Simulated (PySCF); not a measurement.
Gas-phase reaction: 2 CH2F + CHF ⇌ CF3 + C2H5

Method: PySCF energies plus ideal-gas RRHO corrections (1 bar). S°(298 K) at PBE0/def2-TZVP differs from the NASA 1993 table for C2H5 (+9 J/mol/K); whether the harmonic model or the table's entry is off was not settled. † marks an energy on the PBE0/def2-TZVP geometry and frequencies; other levels use their own. MP2 and CCSD(T) freeze the core. 6-31G* has spherical d functions here. Open shells (unrestricted): CH2F (multiplicity 2), CF3 (multiplicity 2), C2H5 (multiplicity 2); the rest are closed-shell singlets. B3LYP is the form with VWN-RPA correlation. CH2F, CHF: computed as isolated molecules; such fragments, hydroxides, amides, oligomers or adducts are transient or little studied in the gas. MP2 isn't extrapolated to the basis-set limit; its ΔH°(298 K) is -484.6 kJ in def2-SVP and -461.1 kJ in def2-TZVPP. CCSD(T) isn't extrapolated to the basis-set limit; its ΔH°(298 K) is -451.0 kJ in def2-SVP and -429.1 kJ in def2-TZVPP. The harmonic model lacks anharmonicity and excited electronic states, which grow with temperature; levels with a mode under 35 cm⁻¹ are left out. Internal rotation in C2H5 is treated as a harmonic vibration of one conformer, which makes the entropy rough.

```
level              ΔE electronic, kJ  ΔH°(298 K), kJ  ΔS°(298 K), J/K  ΔG°(600 K), kJ
-----------------  -----------------  --------------  ---------------  --------------
B3LYP/6-31G*                    -477            -459             -174            -354
CCSD(T)/def2-SVP†               -470            -451             -175            -346
HF/6-31G*                       -448            -429             -175            -324
MP2/def2-SVP†                   -504            -485             -175            -379
PBE/def2-SVP                    -500            -482             -175            -377
PBE0/def2-QZVP†                 -478            -459             -175            -354
r2SCAN/def2-TZVP†               -487            -468             -175            -362
LDA/def2-TZVP†                  -540            -521             -175            -416
```
ΔH° is lowest at LDA/def2-TZVP† and highest at HF/6-31G*. No reference value is set beside these.
